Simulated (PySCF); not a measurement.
Gas-phase reaction: GaF3 + 2 GaH3 = 3 GaF + 6 H

Computed with PySCF and rigid-rotor harmonic-oscillator thermochemistry at 1 bar. † marks an energy on the PBE0/def2-TZVP geometry and frequencies; other levels use their own. Open shells (unrestricted): H (multiplicity 2); the rest are closed-shell singlets. Ga: all electrons, no relativistic terms. GaH3: computed as isolated molecules; such fragments, hydroxides, amides, oligomers or adducts are transient or little studied in the gas.

ωB97M-V/def2-TZVP† gives ΔH°(298 K) = 1198 kJ.

Q: What do PBE/def2-SVP, PBE0/def2-SVP†, M06-2X/def2-TZVP† give?

A: PBE/def2-SVP: 1136 kJ; PBE0/def2-SVP†: 1182 kJ; M06-2X/def2-TZVP†: 1194 kJ. For scale, ΔH°(298 K) is 1198 kJ at this level, 1237 kJ at ωB97X-V/def2-TZVP†, and runs from 929 to 1324 kJ over the 20 levels computed.
